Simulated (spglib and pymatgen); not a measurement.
## Dy2SeO2 in P-3m1

Space group P-3m1 (No. 164); a = b = 3.824 Å, c = 6.789 Å, α = β = 90.00°, γ = 120.00°

```csv
atom,site,symmetry,x,y,z
Dy,2d,3m.,0.6667,0.3333,0.2088
Se,1b,-3m.,0.0000,0.0000,0.5000
O,2d,3m.,0.3333,0.6667,0.1252
```

Problem. Expand the sites to the full conventional cell.

Solution. 5 atoms, in fractional coordinates:

| atom | x | y | z |
|---|---|---|---|
| Dy | 0.3333 | 0.6667 | 0.7912 |
| Dy | 0.6667 | 0.3333 | 0.2088 |
| Se | 0.0000 | 0.0000 | 0.5000 |
| O | 0.3333 | 0.6667 | 0.1252 |
| O | 0.6667 | 0.3333 | 0.8748 |

The structure is the DFT-relaxed one (GGA, GGA+U or r2SCAN) of Materials Project entry mp-769284. Analysis: spglib and pymatgen, 0.01 Å.
